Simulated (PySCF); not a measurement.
Gas-phase reaction: 4 CH₂ = C₄H₈ (cis-2-butene)

Energies from PySCF, thermal terms from the rigid-rotor harmonic-oscillator model, ideal gas at 1 bar. Table values come from the NASA 1993 polynomials. S°(298 K) at PBE0/def2-TZVP differs from the NASA 1993 table for C₄H₈ (cis-2-butene) (-6 J/mol/K); whether the harmonic model or the table's entry is off was not settled. † marks an energy on the PBE0/def2-TZVP geometry and frequencies; other levels use their own. Open shells (unrestricted): CH₂ (multiplicity 3); the rest are closed-shell singlets. The harmonic model lacks anharmonicity and excited electronic states, which grow with temperature; levels with a mode under 35 cm⁻¹ are left out. Internal rotation in C₄H₈ (cis-2-butene) is treated as a harmonic vibration of one conformer, which makes the entropy rough. The table's entry may be an old estimate for CH₂, C₄H₈ (cis-2-butene) (not checked at source).

log10 K (1 bar standard state):

```
T (K)  table  HF/def2-TZVP†  M06-2X/def2-TZVP†  PBE/def2-SVP
-----  -----  -------------  -----------------  ------------
500    138.1           79.8              134.8         142.6
800     76.4           39.9               74.3          79.2
1000    55.8           26.7               54.1          58.1
1200    42.2           17.9               40.8          44.1
2500     6.9           -4.5                6.5           8.1
```
Ten kJ in ΔG° is worth 1.04 decades in K at 500 K and 0.21 at 2500 K.
